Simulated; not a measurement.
# DyRuAsO: which shell does photoemission see at 21.2 and 1486.7 eV? (PBE)

The valence band of DyRuAsO mixes several shells. Work out by hand which one leads the spectrum's area at each photon energy.

Filled states come from the projected DOS of the program (PBE, plane waves); cross sections σ and asymmetry parameters β are those of free atoms in a Dirac–Hartree–Slater calculation. A shell's area is states × σ × angular factor, which is 1 + β·P₂(cos θ) for linear light, with θ = 54.7° from the polarisation and P₂ = 0.001.

**At 21.2 eV** (states counted from 11.2 eV below the zero; other shells add 2.7 to the products' sum of 99.9):

| shell | filled states a cell | cross section (Mb an electron) | β | angular factor | product | share by hand (%) | share in the simulated spectrum (%) |
| --- | --- | --- | --- | --- | --- | --- | --- |
| Dy 5p | 0.00 | 0 | 0.00 | 1.00 | 0 | 0 | 0 |
| Dy 5d | 2.97 | 2.41 | 0.62 | 1.00 | 7.17 | 7 | 7 |
| Ru 4d | 14.80 | 3.77 | 0.07 | 1.00 | 55.8 | 56 | 56 |
| As 4p | 6.55 | 1.27 | 1.87 | 1.00 | 8.35 | 8 | 8 |
| O 2p | 9.48 | 2.73 | 0.81 | 1.00 | 25.8 | 26 | 26 |

**At 1486.7 eV** (states counted from 25.1 eV below the zero; other shells add 0.069 to the products' sum of 0.115):

```
shell  filled states a cell  cross section (Mb an electron)     β  angular factor   product  share by hand (%)  share in the simulated spectrum (%)
Dy 5p                 11.06                         0.00186  1.70            1.00    0.0206                 18                                   18
Dy 5d                  3.71                        0.000524  1.37            1.00   0.00195                  2                                    2
Ru 4d                 14.92                         0.00128  1.25            1.00    0.0191                 17                                   17
As 4p                  6.62                        0.000522  1.59            1.00   0.00346                  3                                    3
 O 2p                  9.65                        6.28e-05  0.51            1.00  0.000606                  1                                    1
```

Ru 4d leads at 21.2 eV and Dy 4f at 1486.7 eV. Between the two energies σ of Ru 4d changes by a factor 3.4e-4 and that of Dy 4f by 0.024, so their ratio moves 70-fold in favour of the second. The simulated spectrum uses the same rule on the energy-resolved DOS, so the two share columns agree within a few points.

Only crystals where the two columns agree within 4 points and the lead is clear are worked in this form. Free-atom cross sections ignore the solid's final states, no escape depth or background enters, and the count of states a shell hangs on the projection.

Run time: 5.2 min on 4 threads of AMD EPYC 7R32 (Zen 2), shared host (SCF, bands and DOS, PBE, spin-polarised, DyAsRuO, 8 atoms, k-mesh 6×6×4, cutoff 420 eV, dense mesh 10×10×6).

[Logs are printed without paths, hosts, clocks, repeated set-up lines and the standing remarks that a program may print on its own settings, such as how far it seeks lower states.]
